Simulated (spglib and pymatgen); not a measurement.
Simulated powder pattern, Cu Kα1, λ = 1.54056 Å (kinematic, ideal powder, no thermal factors, no anomalous dispersion; the 14 strongest lines at most, above 1 %, up to 2θ = 90°):

```json
[
 {"2θ (°)": "23.88", "I/Imax (%)": "100"},
 {"2θ (°)": "26.55", "I/Imax (%)": "39"},
 {"2θ (°)": "27.74", "I/Imax (%)": "72"},
 {"2θ (°)": "34.39", "I/Imax (%)": "85"},
 {"2θ (°)": "34.74", "I/Imax (%)": "65"},
 {"2θ (°)": "34.98", "I/Imax (%)": "41"},
 {"2θ (°)": "35.00", "I/Imax (%)": "97"},
 {"2θ (°)": "35.35", "I/Imax (%)": "35"},
 {"2θ (°)": "35.59", "I/Imax (%)": "90"},
 {"2θ (°)": "38.22", "I/Imax (%)": "61"},
 {"2θ (°)": "42.29", "I/Imax (%)": "35"},
 {"2θ (°)": "42.71", "I/Imax (%)": "49"},
 {"2θ (°)": "44.23", "I/Imax (%)": "65"},
 {"2θ (°)": "59.05", "I/Imax (%)": "34"}
]
```

Question: Which structure gives this pattern?
(A) Tm3FeSi3, C2/m (No. 12), a = 10.2993 Å, b = 4.0978 Å, c = 13.2849 Å, α = γ = 90.00°, β = 111.20°
(B) Tm2FeSi2, C2/m (No. 12), a = 10.2621 Å, b = 4.0926 Å, c = 9.7774 Å, α = γ = 90.00°, β = 119.11°
(C) Tm3Fe2Si3, Cmcm (No. 63), a = 4.0518 Å, b = 10.3828 Å, c = 13.4461 Å, α = β = γ = 90.00°
(D) Tm(Fe2Si)2, P4₂/mnm (No. 136), a = b = 7.0401 Å, c = 3.7616 Å, α = β = γ = 90.00°

Answer: B, Tm2FeSi2, C2/m (No. 12), a = 10.2621 Å, b = 4.0926 Å, c = 9.7774 Å, α = γ = 90.00°, β = 119.11°

Other candidates: Tm(Fe2Si)2, DFT-relaxed, Materials Project mp-1104799; Tm3Fe2Si3, DFT-relaxed, Materials Project mp-1207959; Tm3FeSi3, DFT-relaxed, Materials Project mp-12838.

Structure: Materials Project mp-1206971, relaxed with DFT. (spglib and pymatgen; tolerance 0.01 Å.)
